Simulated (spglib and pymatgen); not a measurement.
Space group I-42d (No. 122); a = b = 9.355 Å, c = 27.926 Å, α = β = γ = 90.00°

| atom | site | symmetry | x | y | z |
|---|---|---|---|---|---|
| Sr | 16e | 1 | 0.0680 | 0.3078 | 0.3602 |
| Sr | 16e | 1 | 0.4399 | 0.3096 | 0.0648 |
| Sr | 16e | 1 | 0.0816 | 0.3371 | 0.0191 |
| P | 8c | 2.. | 0.0000 | 0.0000 | 0.3371 |
| P | 8d | .2. | 0.1210 | 0.2500 | 0.1250 |
| P | 16e | 1 | 0.1479 | 0.2613 | 0.4626 |

### Question
Do the factor-group analysis of the Γ-point phonons.

### Answer
Point group -42m, 40 atoms in the primitive cell, 120 modes. Γ = 14A1 + 15A2 + 14B1 + 15B2 + 31E. Acoustic: B2 + E. IR active: 14B2 + 30E. Raman active: 14A1 + 14B1 + 14B2 + 30E. Silent: 15A2. (Labels as in phonopy's character tables, standard setting.)

Structure: Materials Project mp-32635, relaxed with DFT. (spglib and pymatgen; tolerance 0.01 Å.)
